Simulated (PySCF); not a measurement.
Gas-phase reaction: 2 C2F5 ⇌ 4 CF + 3 F2

Energies from PySCF, thermal terms from the rigid-rotor harmonic-oscillator model, ideal gas at 1 bar. † marks an energy on the PBE0/def2-TZVP geometry and frequencies; other levels use their own. CCSD(T) freezes the core. Open shells (unrestricted): C2F5 (multiplicity 2), CF (multiplicity 2, electronic degeneracy 4); the rest are closed-shell singlets. Spin-orbit splitting is ignored; it lowers the true energy and changes the entropy of CF. B3LYP is the form with VWN-RPA correlation. C2F5: computed as isolated molecules; such fragments, hydroxides, amides, oligomers or adducts are transient or little studied in the gas. CCSD(T) isn't extrapolated to the basis-set limit. The harmonic model lacks anharmonicity and excited electronic states, which grow with temperature; levels with a mode under 35 cm⁻¹ are left out. Internal rotation in C2F5 is treated as a harmonic vibration of one conformer, which makes the entropy rough.

ΔH° and ΔS° at 298 K: B3LYP/def2-TZVP† 2719 kJ, 777 J/K; CCSD(T)/def2-SVP† 2782 kJ, 777 J/K; HF/def2-TZVP† 2664 kJ, 777 J/K; M06-2X/def2-TZVP† 2882 kJ, 777 J/K; PBE/def2-SVP 2906 kJ, 772 J/K.

Task: With the heat capacities included, give log10 K (1 bar) at 600, 1600, 1800, 2000, 2500 K from B3LYP/def2-TZVP†, CCSD(T)/def2-SVP†, HF/def2-TZVP†, M06-2X/def2-TZVP†, PBE/def2-SVP.

Result: 
```csv
T (K),B3LYP/def2-TZVP†,CCSD(T)/def2-SVP†,HF/def2-TZVP†,M06-2X/def2-TZVP†,PBE/def2-SVP
600,-196.0,-201.5,-191.2,-210.3,-212.6
1600,-48.8,-50.8,-47.0,-54.1,-55.2
1800,-39.1,-40.9,-37.5,-43.8,-44.8
2000,-31.4,-33.0,-29.9,-35.6,-36.6
2500,-17.5,-18.8,-16.4,-21.0,-21.8
```
